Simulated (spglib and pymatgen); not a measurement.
Space group F-43m (No. 216); a = 10.5619 Å, b = 10.5619 Å, c = 10.5619 Å, α = 90.00°, β = 90.00°, γ = 90.00°

```tsv
atom	site	symmetry	x	y	z
Cr	16e	.3m	0.8790	0.8790	0.8790
Ga	4b	-43m	0.5000	0.5000	0.5000
Cu	4c	-43m	0.2500	0.2500	0.2500
Se	16e	.3m	0.1165	0.1165	0.1165
Se	16e	.3m	0.6353	0.6353	0.6353
```

**Question.** Decompose the zone-centre vibrations into irreducible representations and say which are IR or Raman active.

**Answer.** Point group -43m, 14 atoms in the primitive cell, 42 modes. Γ = 3A1 + 3E + 3T1 + 8T2. Acoustic: T2. IR active: 7T2. Raman active: 3A1 + 3E + 7T2. Silent: 3T1. (Labels as in phonopy's character tables, standard setting.)

Coordinates from mp-1226304 of the Materials Project (computed, not measured). By spglib and pymatgen, symprec 0.01 Å.
